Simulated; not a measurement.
# MgO: one structure

A model phase of MgO is cubic.

Simulated powder pattern, Mo Kα, λ = 0.71073 Å (kinematic, ideal powder, no thermal factors, no anomalous dispersion; the 18 strongest lines at most, above 1 %, up to 2θ = 45°):

| 2θ (°) | I/Imax (%) |
|---|---|
| 15.50 | 100 |
| 17.92 | 5.0 |
| 25.44 | 61 |
| 29.93 | 38 |
| 31.29 | 2.2 |
| 36.29 | 8.0 |
| 39.68 | 12 |
| 40.75 | 2.6 |
| 44.84 | 13 |

Task: Assign Miller indices and find the cell.

Result: With 1/d² = (h² + k² + l²)/a², the values of sin²θ stand in the ratios 3 : 4 : 8 : 11 : 12 : 16 : 19 : 20 : 24. Centring F, a = 4.5643 Å, b = 4.5643 Å, c = 4.5643 Å, α = 90.00°, β = 90.00°, γ = 90.00°. Lines: 15.50° (111), 17.92° (200), 25.44° (220), 29.93° (311), 31.29° (222), 36.29° (400), 39.68° (331), 40.75° (420), 44.84° (422). The structure behind the pattern has space group F-43m (No. 216); the lines alone need not fix it.

Cell and atoms are relaxed ones (HSE06, not spin-polarised, no dispersion term). The cell is a decorated prototype, which may or may not be a known phase. Worked out with spglib and pymatgen to 0.01 Å.
